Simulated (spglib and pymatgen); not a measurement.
This cell was written in a non-standard basis with a shifted origin.

```yaml
crystal:
  lattice:
    - [-2.63304, -4.56057, 0.00000]
    - [5.26609, 0.00000, 0.00000]
    - [5.26609, -3.04038, 4.03708]
  atoms:
    - { symbol: Fe, position: [0.91266, 0.98076, 0.35211] }
    - { symbol: V, position: [0.41266, 0.48076, 0.85211] }
    - { symbol: V, position: [0.41266, 0.98076, 0.85211] }
    - { symbol: V, position: [0.91266, 0.48076, 0.85211] }
    - { symbol: Zr, position: [0.66091, 0.47727, 0.22973] }
    - { symbol: Zr, position: [0.16441, 0.48425, 0.47449] }
```

### Question
Reduce this cell to its standard setting and name the space group.

### Answer
Trigonal, point group -3m, Pearson symbol hR6; the primitive cell holds 6 atoms. Sites, in one of the equivalent choices of origin:

Space group R-3m, hexagonal axes (No. 166); a = 5.2661 Å, b = 5.2661 Å, c = 12.1112 Å, α = 90.00°, β = 90.00°, γ = 120.00°

| atom | site | symmetry | x | y | z |
|---|---|---|---|---|---|
| Zr | 6c | 3m | 0.0000 | 0.0000 | 0.3741 |
| V | 9d | .2/m | 0.5000 | 0.5000 | 0.5000 |
| Fe | 3a | -3m | 0.0000 | 0.0000 | 0.0000 |

Coordinates from mp-1215479 of the Materials Project (computed, not measured). By spglib and pymatgen, symprec 0.01 Å.
